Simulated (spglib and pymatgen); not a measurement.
Rb2NaCo(CN)6 in P2₁/c

```cif
data_C12Co2N12Na2Rb4
_chemical_formula_sum 'Rb4 Na2 Co2 C12 N12'
_space_group_name_H-M_alt 'P21/c'
_space_group_IT_number 14
_space_group_name_Hall '-P 2ybc'
_cell_length_a 7.34243
_cell_length_b 7.72977
_cell_length_c 12.86335
_cell_angle_alpha 90.000
_cell_angle_beta 124.342
_cell_angle_gamma 90.000
loop_
_atom_site_label
_atom_site_type_symbol
_atom_site_symmetry_multiplicity
_atom_site_Wyckoff_symbol
_atom_site_fract_x
_atom_site_fract_y
_atom_site_fract_z
_atom_site_occupancy
Rb1 Rb 4 e 0.27100 0.43430 0.25070 1
Na1 Na 2 d 0.50000 0.00000 0.50000 1
Co1 Co 2 a 0.00000 0.00000 0.00000 1
C1 C 4 e 0.23900 0.13420 0.03120 1
C2 C 4 e 0.17010 0.79880 0.03840 1
C3 C 4 e 0.10090 0.01950 0.16970 1
N1 N 4 e 0.16550 0.03400 0.27630 1
N2 N 4 e 0.27860 0.67380 0.06300 1
N3 N 4 e 0.38990 0.21800 0.05230 1
```

Question: Decompose the zone-centre vibrations into irreducible representations and say which are IR or Raman active.

Answer: Point group 2/m, 32 atoms in the primitive cell, 96 modes. Γ = 21Ag + 21Bg + 27Au + 27Bu. Acoustic: Au + 2Bu. IR active: 26Au + 25Bu. Raman active: 21Ag + 21Bg. Silent: none. (Labels as in phonopy's character tables, standard setting.)

Structure: Materials Project mp-6896, relaxed with DFT. Worked out with spglib and pymatgen to 0.01 Å.
